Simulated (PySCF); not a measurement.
Gas-phase reaction: Ti(NH₂)₄ + 2 Cl₂ ⇌ TiCl₄.NH₃ + 2 NH₂ + NH

Method: PySCF energies plus ideal-gas RRHO corrections (1 bar). † marks an energy on the PBE0/def2-TZVP geometry and frequencies; other levels use their own. CCSD(T) freezes the core. 6-31G* has spherical d functions here. Open shells (unrestricted): NH₂ (multiplicity 2), NH (multiplicity 3); the rest are closed-shell singlets. Adducts (TiCl₄.NH₃) have no counterpoise correction, and HF, PBE, BLYP, B3LYP and PBE0 lack dispersion. Ti(NH₂)₄, TiCl₄.NH₃: computed as isolated molecules; such fragments, hydroxides, amides, oligomers or adducts are transient or little studied in the gas. CCSD(T) isn't extrapolated to the basis-set limit. Warning, large T1 diagnostic: Ti(NH₂)₄, TiCl₄.NH₃ (CCSD(T)/def2-SVP†).

CCSD(T)/def2-SVP† gives ΔH°(298 K) = -5 kJ.

### Question
What do HF/6-31G*, ωB97X-V/def2-TZVP†, PBE0/def2-TZVP give?

### Answer
HF/6-31G*: -251 kJ; ωB97X-V/def2-TZVP†: 133 kJ; PBE0/def2-TZVP: 115 kJ. For scale, ΔH°(298 K) is -5 kJ at this level, 139 kJ at ωB97M-V/def2-TZVP†, and runs from -251 to 420 kJ over the 18 levels computed.
